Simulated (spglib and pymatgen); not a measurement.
## La3Gd(BrO)4 in P4mm

Space group P4mm (No. 99); a = 4.108 Å, b = 4.108 Å, c = 15.343 Å, α = 90.00°, β = 90.00°, γ = 90.00°

```
atom  site  symmetry       x       y       z
----  ----  --------  ------  ------  ------
La      1b       4mm  0.5000  0.5000  0.5792
La      1a       4mm  0.0000  0.0000  0.4198
La      1a       4mm  0.0000  0.0000  0.9228
Gd      1b       4mm  0.5000  0.5000  0.0741
Br      1b       4mm  0.5000  0.5000  0.3190
Br      1b       4mm  0.5000  0.5000  0.8216
Br      1a       4mm  0.0000  0.0000  0.1770
Br      1a       4mm  0.0000  0.0000  0.6813
O       2c      2mm.  0.0000  0.5000  0.0026
O       2c      2mm.  0.0000  0.5000  0.5000
```

Do the factor-group analysis of the Γ-point phonons.

Point group 4mm, 12 atoms in the primitive cell, 36 modes. Γ = 10A1 + 2B1 + 12E. Acoustic: A1 + E. IR active: 9A1 + 11E. Raman active: 9A1 + 2B1 + 11E. Silent: none. (Labels as in phonopy's character tables, standard setting.)

Structure: Materials Project mp-1225825, relaxed with DFT. Analysis: spglib and pymatgen, 0.01 Å.
